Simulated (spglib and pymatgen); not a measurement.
Space group P6₃mc (No. 186); a = 9.3227 Å, b = 9.3227 Å, c = 7.3896 Å, α = 90.00°, β = 90.00°, γ = 120.00°

```tsv
atom	site	symmetry	x	y	z
Li	6c	.m.	0.1674	0.3348	0.1900
Li	2b	3m.	0.6667	0.3333	0.3171
Y	6c	.m.	0.0256	0.5128	0.4921
Y	2a	3m.	0.0000	0.0000	0.4857
Sn	6c	.m.	0.3333	0.1667	0.2571
Sn	2b	3m.	0.3333	0.6667	0.2250
```

Q: Generate every atomic position in the conventional cell.

A: 24 atoms, in fractional coordinates:

```tsv
atom	x	y	z
Li	0.1674	0.3348	0.1900
Li	0.1674	0.8326	0.1900
Li	0.3348	0.1674	0.6900
Li	0.6652	0.8326	0.1900
Li	0.8326	0.1674	0.6900
Li	0.8326	0.6652	0.6900
Li	0.3333	0.6667	0.8171
Li	0.6667	0.3333	0.3171
Y	0.0256	0.5128	0.4921
Y	0.4872	0.5128	0.4921
Y	0.4872	0.9744	0.4921
Y	0.5128	0.0256	0.9921
Y	0.5128	0.4872	0.9921
Y	0.9744	0.4872	0.9921
Y	0.0000	0.0000	0.4857
Y	0.0000	0.0000	0.9857
Sn	0.1667	0.3333	0.7571
Sn	0.1667	0.8333	0.7571
Sn	0.3333	0.1667	0.2571
Sn	0.6667	0.8333	0.7571
Sn	0.8333	0.1667	0.2571
Sn	0.8333	0.6667	0.2571
Sn	0.3333	0.6667	0.2250
Sn	0.6667	0.3333	0.7250
```

Coordinates from mp-504790 of the Materials Project (computed, not measured). Analysis: spglib and pymatgen, 0.01 Å.
